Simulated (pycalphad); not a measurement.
Computed with pycalphad from the COST 507 light-alloy database (1999), at 1 atm. The database dates from 1999; later assessments differ in places, in temperatures and in the compounds included. Phase fractions are per mole of atoms.

Give the equilibrium state of Al-8.64Mn-0.23Mg (at.%) at 950 K.


```
T = 950.00 K, P = 101325 Pa, N = 1 mol of atoms
G = -45890 J/mol, H = 13096 J/mol, S = 62.09 J/(mol K)  (SER reference)
chemical potentials (J/mol): Al -39200, Mn -115368, Mg -86534
phase             fraction      x(Al)      x(Mn)      x(Mg)
AL6MN               0.5635     0.8571     0.1429       none
LIQUID              0.4365     0.9812     0.0135     0.0053
```

Give the equilibrium state of Al-8.64Mn-0.23Mg (at.%) at 1100 K.


```
T = 1100.00 K, P = 101325 Pa, N = 1 mol of atoms
G = -56269 J/mol, H = 25402 J/mol, S = 74.25 J/(mol K)  (SER reference)
chemical potentials (J/mol): Al -50958, Mn -110953, Mg -106051
phase             fraction      x(Al)      x(Mn)      x(Mg)
LIQUID              0.8028     0.9386     0.0585     0.0029
AL4MN               0.1972     0.8000     0.2000       none
```

Database names, with the compositions (at.%) that they take in these runs: AL4MN: Al 80 Mn 20; AL6MN: Al 86 Mn 14. An entry "none" or "no" means that the model of the phase leaves that element out.
